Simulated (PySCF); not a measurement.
Gas-phase reaction: GeHF₃ + 3 GeHCl + 3 HF → 3 GeH₂F₂ + GeHCl₃

Method: PySCF energies plus ideal-gas RRHO corrections (1 bar). † marks an energy on the PBE0/def2-TZVP geometry and frequencies. All species are closed-shell singlets. Ge: all electrons, no relativistic terms. GeHF₃, GeHCl, GeH₂F₂: computed as isolated molecules; such fragments, hydroxides, amides, oligomers or adducts are transient or little studied in the gas.

ωB97M-V/def2-TZVP† gives ΔH°(298 K) = -512 kJ.

**Question.** What do PBE0/def2-QZVP†, HF/def2-TZVP†, LDA/def2-TZVP† give?

**Answer.** PBE0/def2-QZVP†: -499 kJ; HF/def2-TZVP†: -532 kJ; LDA/def2-TZVP†: -575 kJ. For scale, ΔH°(298 K) is -512 kJ at this level, -569 kJ at ωB97X-V/def2-TZVP†, and runs from -601 to -416 kJ over the 20 levels computed.
